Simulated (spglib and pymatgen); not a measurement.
Simulated powder pattern, Cu Kα, λ = 1.54184 Å (kinematic, ideal powder, no thermal factors, no anomalous dispersion; the 14 strongest lines at most, above 1 %, up to 2θ = 90°):

```json
[
 {"2θ (°)": "13.51", "I/Imax (%)": "100"},
 {"2θ (°)": "18.71", "I/Imax (%)": "38"},
 {"2θ (°)": "19.58", "I/Imax (%)": "26"},
 {"2θ (°)": "23.15", "I/Imax (%)": "21"},
 {"2θ (°)": "24.57", "I/Imax (%)": "22"},
 {"2θ (°)": "29.92", "I/Imax (%)": "62"},
 {"2θ (°)": "33.23", "I/Imax (%)": "45"},
 {"2θ (°)": "40.44", "I/Imax (%)": "60"},
 {"2θ (°)": "43.04", "I/Imax (%)": "71"},
 {"2θ (°)": "44.29", "I/Imax (%)": "36"},
 {"2θ (°)": "45.72", "I/Imax (%)": "69"},
 {"2θ (°)": "49.05", "I/Imax (%)": "19"},
 {"2θ (°)": "51.30", "I/Imax (%)": "26"},
 {"2θ (°)": "59.70", "I/Imax (%)": "22"}
]
```

### Question
Which structure gives this pattern?
(A) Cd(Mo3S4)2, R-3, hexagonal axes (No. 148), a = b = 9.4875 Å, c = 10.8699 Å, α = β = 90.00°, γ = 120.00°
(B) Ga(MoS2)4, R3m, hexagonal axes (No. 160), a = b = 6.9871 Å, c = 16.8367 Å, α = β = 90.00°, γ = 120.00°
(C) Al2CdS4, Fd-3m, origin choice 1 (No. 227), a = b = c = 10.2780 Å, α = β = γ = 90.00°
(D) Al2CdS4, I-4 (No. 82), a = b = 5.5897 Å, c = 10.1721 Å, α = β = γ = 90.00°

### Answer
A, Cd(Mo3S4)2, R-3, hexagonal axes (No. 148), a = b = 9.4875 Å, c = 10.8699 Å, α = β = 90.00°, γ = 120.00°

Other candidates: Al2CdS4, DFT-relaxed, Materials Project mp-5928; Al2CdS4, DFT-relaxed, Materials Project mp-9993; Ga(MoS2)4, DFT-relaxed, Materials Project mp-559694.

The structure is the DFT-relaxed one (GGA, GGA+U or r2SCAN) of Materials Project entry mp-1104677. By spglib and pymatgen, symprec 0.01 Å.
